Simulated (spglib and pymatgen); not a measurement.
Li in I-43d

Space group I-43d (No. 220); a = b = c = 6.865 Å, α = β = γ = 90.00°

| atom | site | symmetry | x | y | z |
|---|---|---|---|---|---|
| Li | 16c | .3. | 0.2442 | 0.2442 | 0.2442 |

The cell is strained by +3 % along [111]; perpendicular directions and fractional coordinates are kept.

### Question
Give the symmetry of the changed crystal and its independent sites.

### Answer
Trigonal, point group 3m (order 6, from 24), Pearson symbol hR8. Sites in one of the equivalent settings:

Space group R3c, hexagonal axes (No. 161); a = b = 9.7083 Å, c = 6.1234 Å, α = β = 90.00°, γ = 120.00°

| atom | site | symmetry | x | y | z |
|---|---|---|---|---|---|
| Li | 18b | 1 | 0.5077 | 0.0039 | 0.0039 |
| Li | 6a | 3. | 0.0000 | 0.0000 | 0.4884 |

The structure is the DFT-relaxed one (GGA, GGA+U or r2SCAN) of Materials Project entry mp-567337. Analysis: spglib and pymatgen, 0.01 Å.
